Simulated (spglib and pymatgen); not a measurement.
Film: PrInRh, P-62m (No. 189), a = b = 7.6130 Å, c = 4.0805 Å, α = β = 90.00°, γ = 120.00°.

Substrate: AlN, P6₃mc (No. 186), a = b = 3.1286 Å, c = 5.0170 Å, α = β = 90.00°, γ = 120.00°; face (110).

Find a small coincidence cell for low-index faces of PrInRh on AlN (110), and its misfit.

This is not unique; one that fits is lattice matching after Zur and McGill, cells up to 250 Å², about 3 % in length and 1 % in angle, strain as put on the film; geometry alone, chemistry at the interface ignored.

```csv
film face,film meshes,substrate meshes,area (Å²),side 1 (Å),side 2 (Å),angle (°),strain 1 (%),strain 2 (%)
(001),none,–,–,–,–,–,–,–
(100),5,6,163.1,11.40,14.77,75.6,+2.2,+2.5
(110),none,–,–,–,–,–,–,–
(101),none,–,–,–,–,–,–,–
```

AlN: Coordinates from mp-661 of the Materials Project (computed, not measured).

Structure: Materials Project mp-20037, relaxed with DFT. (spglib and pymatgen; tolerance 0.01 Å.)
